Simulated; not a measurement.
The lowest doublet and quartet of FSi (SMILES F[Si]); geometries from B3LYP-D3(BJ)/def2-TZVP, each state relaxed from the structure named, with no frequency check.
Doublet (charge 0, multiplicity 2):
```xyz
2

F      0.00000     0.00000    -0.98546
Si     0.00000     0.00000     0.63351
```
Quartet (charge 0, multiplicity 4):
```xyz
2

F      0.00000     0.00000    -0.99015
Si     0.00000     0.00000     0.63653
```

A positive gap puts the quartet lower; no zero-point energy. U- takes an unrestricted doublet. The quartet is unrestricted in single-reference levels. Active spaces average the two states.

Frozen-core correlation.

Run with an electronic-structure code.

```json
[
 {"level": "U-SVWN5/def2-TZVPP", "gap E(doublet) − E(quartet), adiabatic (kcal/mol)": "-87.02"},
 {"level": "U-PBE/def2-TZVPP", "gap E(doublet) − E(quartet), adiabatic (kcal/mol)": "-82.49"},
 {"level": "U-BHLYP/def2-TZVPP", "gap E(doublet) − E(quartet), adiabatic (kcal/mol)": "-86.82"},
 {"level": "U-B2PLYP/def2-TZVPP", "gap E(doublet) − E(quartet), adiabatic (kcal/mol)": "-86.10"},
 {"level": "U-MP2/cc-pV(Q+d)Z", "gap E(doublet) − E(quartet), adiabatic (kcal/mol)": "-76.82"},
 {"level": "U-SCS-MP2/cc-pV(D+d)Z", "gap E(doublet) − E(quartet), adiabatic (kcal/mol)": "[?]"},
 {"level": "U-CCSD/cc-pV(T+d)Z", "gap E(doublet) − E(quartet), adiabatic (kcal/mol)": "-80.83"},
 {"level": "FIC-NEVPT4(SD) on SA-CASSCF(3,4)/cc-pV(Q+d)Z", "gap E(doublet) − E(quartet), adiabatic (kcal/mol)": "-82.16"},
 {"level": "FIC-MRCISD+Q on SA-CASSCF(3,4)/cc-pV(Q+d)Z", "gap E(doublet) − E(quartet), adiabatic (kcal/mol)": "-81.68"}
]
```

Task: Fill in the missing entries.

Result: 
- U-SCS-MP2/cc-pV(D+d)Z, gap E(doublet) − E(quartet), adiabatic (kcal/mol): -79.24
